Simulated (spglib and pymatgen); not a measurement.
Space group Pnna (No. 52); a = 6.1351 Å, b = 6.3324 Å, c = 9.8493 Å, α = β = γ = 90.00°

```tsv
atom	site	symmetry	x	y	z
Ag	4d	2..	0.7777	0.2500	0.2500
Ag	4b	-1	0.0000	0.0000	0.5000
Bi	4c	..2	0.2500	0.0000	0.1041
O	8e	1	0.5649	0.1826	0.0620
O	4d	2..	0.1452	0.2500	0.2500
```

The cell is strained by -2 % along [001]; perpendicular directions and fractional coordinates are kept.

Give the symmetry of the changed crystal and its independent sites.

Orthorhombic, point group mmm (order 8, from 8), Pearson symbol oP24. (No energy is implied.) Sites in one of the equivalent settings:

Space group Pnna (No. 52); a = 6.1351 Å, b = 6.3325 Å, c = 9.6523 Å, α = 90.00°, β = 90.00°, γ = 90.00°

```csv
atom,site,symmetry,x,y,z
Ag,4d,2..,0.7777,0.2500,0.2500
Ag,4b,-1,0.0000,0.0000,0.5000
Bi,4c,..2,0.2500,0.0000,0.1041
O,8e,1,0.5649,0.1826,0.0620
O,4d,2..,0.1452,0.2500,0.2500
```

Coordinates from mp-558712 of the Materials Project (computed, not measured). By spglib and pymatgen, symprec 0.01 Å.
